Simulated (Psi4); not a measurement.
Psi4 input (wB97X-D/6-31G*):

```
memory 1500 MB

molecule {
1 1
O     0.09041697    1.37791382   -0.18779456
C    -0.00982598   -0.13004891    0.40195624
H     0.91810424    1.83476373    0.04877502
H    -0.00181154    0.04836753    1.47563666
C    -1.32283362   -0.63858445   -0.10532915
C     1.22945583   -0.80489250   -0.09674474
H    -1.33371987   -0.70917591   -1.19240562
H     1.23837083   -0.87677422   -1.18375461
H    -2.16546243   -0.03824823    0.24093732
H     2.14052577   -0.31882789    0.25542016
H    -1.46007508   -1.64261112    0.30298611
H     1.23250793   -1.81806075    0.31204239
H    -0.67255296    1.93841150    0.04342497
symmetry c1
no_reorient
no_com
}

set {
  basis 6-31G*
  reference rks
  scf_type pk
  dft_radial_points 99
  dft_spherical_points 590
  e_convergence 1e-8
  d_convergence 1e-7
  maxiter 150
}

e = energy('wb97x-d')
print_out(f'\nFINAL {e:.10f} DIPOLE {variable("CURRENT DIPOLE")[0]:.6f} {variable("CURRENT DIPOLE")[1]:.6f} {variable("CURRENT DIPOLE")[2]:.6f}\n')
```

Task: What final total energy does it give?

Result: -194.61258 Eh.
